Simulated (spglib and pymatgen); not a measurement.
HfZrFe4 in F-43m

```cif
data_Fe16Hf4Zr4
_chemical_formula_sum 'Zr4 Hf4 Fe16'
_space_group_name_H-M_alt 'F-43m'
_space_group_IT_number 216
_space_group_name_Hall 'F -4 2 3'
_cell_length_a 7.05610
_cell_length_b 7.05610
_cell_length_c 7.05610
_cell_angle_alpha 90.000
_cell_angle_beta 90.000
_cell_angle_gamma 90.000
loop_
_atom_site_label
_atom_site_type_symbol
_atom_site_symmetry_multiplicity
_atom_site_Wyckoff_symbol
_atom_site_fract_x
_atom_site_fract_y
_atom_site_fract_z
_atom_site_occupancy
Zr1 Zr 4 c 0.25000 0.25000 0.25000 1
Hf1 Hf 4 a 0.00000 0.00000 0.00000 1
Fe1 Fe 16 e 0.62518 0.62518 0.62518 1
```

### Question
Do the factor-group analysis of the Γ-point phonons.

### Answer
Point group -43m, 6 atoms in the primitive cell, 18 modes. Γ = A1 + E + T1 + 4T2. Acoustic: T2. IR active: 3T2. Raman active: A1 + E + 3T2. Silent: T1. (Labels as in phonopy's character tables, standard setting.)

The structure is the DFT-relaxed one (GGA, GGA+U or r2SCAN) of Materials Project entry mp-1224188. Worked out with spglib and pymatgen to 0.01 Å.
